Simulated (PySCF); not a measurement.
Gas-phase reaction: 2 SiOCl2 → Si2O2 + 4 Cl

Computed with PySCF and rigid-rotor harmonic-oscillator thermochemistry at 1 bar. † marks an energy on the PBE0/def2-TZVP geometry and frequencies; other levels use their own. MP2 and CCSD(T) freeze the core. 6-31G* has spherical d functions here. Open shells (unrestricted): Cl (multiplicity 2); the rest are closed-shell singlets. Spin-orbit splitting is ignored; it lowers the true energy and changes the entropy of Cl. B3LYP is the form with VWN-RPA correlation. SiOCl2, Si2O2: computed as isolated molecules; such fragments, hydroxides, amides, oligomers or adducts are transient or little studied in the gas. MP2 isn't extrapolated to the basis-set limit. CCSD(T) isn't extrapolated to the basis-set limit.

```json
[
 {"level": "B3LYP/def2-TZVP†", "ΔH°(298 K), kJ": "937"},
 {"level": "CCSD(T)/def2-SVP†", "ΔH°(298 K), kJ": "848"},
 {"level": "HF/6-31G*", "ΔH°(298 K), kJ": "(withheld)"},
 {"level": "MP2/def2-SVP†", "ΔH°(298 K), kJ": "933"},
 {"level": "PBE/def2-TZVP†", "ΔH°(298 K), kJ": "(withheld)"},
 {"level": "PBE0/def2-SVP†", "ΔH°(298 K), kJ": "960"},
 {"level": "r2SCAN/def2-TZVP†", "ΔH°(298 K), kJ": "(withheld)"}
]
```

Question: Complete the blanks.

Answer: 
- HF/6-31G*, ΔH°(298 K), kJ: 553
- PBE/def2-TZVP†, ΔH°(298 K), kJ: 1042
- r2SCAN/def2-TZVP†, ΔH°(298 K), kJ: 1047
